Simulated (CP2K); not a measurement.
CP2K run on KCl (I4mm, 2 atoms in the cell): self-consistent single point.

Method of the run: PBE, GPW, DZVP-MOLOPT-SR-GTH basis, GTH-PBE potentials (GTH_POTENTIALS) (CP2K 2026.2).

The change in words: lattice scaled by 0.98; CUTOFF: 500 Ry → 250 Ry. Reference geometry:
```
KCl
1.0
    4.43436     0.00000     0.00000
    2.21718     3.84027     0.00000
    2.21718     1.28009     3.62064
K Cl
1 1
Direct
  0.00797   0.00797   0.99203
  0.50000   0.50000   0.50000
```

Reference input (self-consistent single point, DFT PBE, GPW, DZVP-MOLOPT-SR-GTH basis, GTH-PBE potentials (GTH_POTENTIALS)): CUTOFF = 500 Ry; REL_CUTOFF = 50 Ry; SMEAR/METHOD = FERMI_DIRAC; ELECTRONIC_TEMPERATURE = 232.09 K; KPOINTS/SCHEME = MONKHORST-PACK 3 3 3; XC_FUNCTIONAL = PBE; K/BASIS_SET = DZVP-MOLOPT-SR-GTH-q9; K/POTENTIAL = GTH-PBE-q9; Cl/BASIS_SET = DZVP-MOLOPT-SR-GTH-q7; Cl/POTENTIAL = GTH-PBE-q7; METHOD = GPW; EPS_DEFAULT = 1e-10. This run's input differs from it in these lines:

```diff
@@ -16,3 +16,3 @@
     &MGRID
-      CUTOFF 500
+      CUTOFF 250
       REL_CUTOFF 50
@@ -63,4 +63,4 @@
     &CELL
-      ABC 4.43435900 4.43435828 4.43435873
-      ALPHA_BETA_GAMMA 60.00000474 60.00000544 60.00000208
+      ABC 4.34567200 4.34567170 4.34567160
+      ALPHA_BETA_GAMMA 60.00000212 59.99999696 59.99999770
       PERIODIC XYZ
```

Output, abridged:

```
 SCF WAVEFUNCTION OPTIMIZATION

  Step     Update method      Time    Convergence         Total energy    Change
     1 NoMix/Diag. 0.30E+00      -     2.02811933       -43.3820889196 -4.34E+01
     2 Broy./Diag. 0.30E+00      -     0.02112133       -42.8187063309  5.63E-01
     3 Broy./Diag. 0.30E+00      -     0.08520398       -43.1385743866 -3.20E-01
     4 Broy./Diag. 0.30E+00      -     0.01020224       -43.3872891598 -2.49E-01
     5 Broy./Diag. 0.30E+00      -     0.00710330       -43.3747860949  1.25E-02
     6 Broy./Diag. 0.30E+00      -     0.00225644       -43.3791650123 -4.38E-03
   [... 2 lines left out ...]
     9 Broy./Diag. 0.30E+00      -     0.00004654       -43.3709529374  1.48E-04
    10 Broy./Diag. 0.30E+00      -     0.00001132       -43.3709276253  2.53E-05
    11 Broy./Diag. 0.30E+00      -     0.00000133       -43.3709197144  7.91E-06
    12 Broy./Diag. 0.30E+00      -     0.00000076       -43.3709033998  1.63E-05
  *** SCF run converged in    12 steps ***

  Overlap energy of the core charge distribution:               0.00000000000000
  Self energy of the core charge distribution:                -90.83796313157626
  Core Hamiltonian energy:                                     21.38666688794721
  Hartree energy:                                              33.42204258445482
  Exchange-correlation energy:                                 -7.34164974061152
  Electronic entropic energy:                                  -0.00000000000000
  Fermi energy:                                                 0.16665800072247

  Total energy:                                               -43.37090339978575
  Total energy (extrapolated to T->0):                        -43.37090339978575

                     Mulliken Population Analysis

   [... lines left out ...]

 STRESS| Analytical stress tensor [bar]
 STRESS|                        x                   y                   z
 STRESS|      x        2.71644289380E+04   2.61821209575E+02  -3.70225877597E+02
 STRESS|      y        2.61821209575E+02   2.68621110489E+04  -2.13895508836E+02
 STRESS|      z       -3.70225877597E+02  -2.13895508836E+02   2.70135384781E+04
 STRESS| 1/3 Trace                                             2.70133594884E+04
```

The run converged in 12 iterations. Against the reference run the free energy rises by 21.5 meV/atom, the pressure goes from 1.19 to 2.70 GPa, the largest force goes from 0.075 to 0.096 eV/Å and the gap on the mesh goes from 5.216 to 5.449 eV.

The starting cell has typed, rounded lattice constants, without a prior relaxation at this level. Its lattice was rescaled by up to half a per cent. One atom was moved a little off its site on purpose. For this run, on top of that: lattice scaled by 0.98. Values carry the incompleteness of an atom-centred basis.
